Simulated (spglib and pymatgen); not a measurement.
Tb6OsI10: a form to analyse

```
CELL_PARAMETERS angstrom
      7.73717     0.00000     0.00000
     -2.50785     9.34304     0.00000
     -1.16950    -3.31181     9.04931
ATOMIC_POSITIONS crystal
  Tb 0.35680 0.12830 0.17040
  Tb 0.64320 0.87170 0.82960
  Tb 0.96900 0.28160 0.08280
  Tb 0.03100 0.71840 0.91720
  Tb 0.88630 0.95910 0.23810
  Tb 0.11370 0.04090 0.76190
  Os 0.00000 0.00000 0.00000
  I  0.35420 0.45520 0.27370
  I  0.64580 0.54480 0.72630
  I  0.78960 0.26220 0.35170
  I  0.21040 0.73780 0.64830
  I  0.54590 0.18620 0.90780
  I  0.45410 0.81380 0.09220
  I  0.73800 0.91140 0.53840
  I  0.26200 0.08860 0.46160
  I  0.91310 0.63000 0.18250
  I  0.08690 0.37000 0.81750
```

Task: Compute the reciprocal basis b1, b2, b3 (a_i·b_j = 2π δ_ij).

Result: rows in 1/Å:
```
0.8121  0.2180  0.1847
0.0000  0.6725  0.2461
0.0000  0.0000  0.6943
```

Zone volume 0.3792 Å⁻³.

Task: How many irreducible k-points remain of a Γ-centred 5×4×4 mesh, with time reversal?

Result: 42 of 80.

The structure is the DFT-relaxed one (GGA, GGA+U or r2SCAN) of Materials Project entry mp-1205323. By spglib and pymatgen, symprec 0.01 Å.
